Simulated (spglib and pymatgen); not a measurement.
Na$_{2}$TcF$_{6}$ in P-3m1

Space group P-3m1 (No. 164); a = 5.544 Å, b = 5.544 Å, c = 4.214 Å, α = 90.00°, β = 90.00°, γ = 120.00°

```json
[
 {"atom": "Na", "site": "2d", "symmetry": "3m.", "x": "0.6667", "y": "0.3333", "z": "0.3247"},
 {"atom": "Tc", "site": "1a", "symmetry": "-3m.", "x": "0.0000", "y": "0.0000", "z": "0.0000"},
 {"atom": "F", "site": "6i", "symmetry": ".m.", "x": "0.1714", "y": "0.3429", "z": "0.2432"}
]
```

Question: Do the factor-group analysis of the Γ-point phonons.

Answer: Point group -3m, 9 atoms in the primitive cell, 27 modes. Γ = 3A1g + A2g + 4Eg + A1u + 4A2u + 5Eu. Acoustic: A2u + Eu. IR active: 3A2u + 4Eu. Raman active: 3A1g + 4Eg. Silent: A2g + A1u. (Labels as in phonopy's character tables, standard setting.)

Question: Can this crystal be polar, piezoelectric or chiral, and how many independent tensor components has it?

Answer: 
- Point group = -3m
- Centre of inversion = yes
- Chiral (Sohncke) group = no
- Spontaneous polarisation = forbidden
- Dielectric tensor = 2 independent; non-zero ε11, ε22, ε33
- Piezoelectric tensor = all zero
- Elastic tensor = 6 independent; non-zero C11, C12, C13, C14, C22, C23, C24, C33, C44, C55, C56, C66

(Cartesian frame: a along x, b in the xy plane; Voigt indices.)

Coordinates from mp-1078535 of the Materials Project (computed, not measured). Analysis: spglib and pymatgen, 0.01 Å.
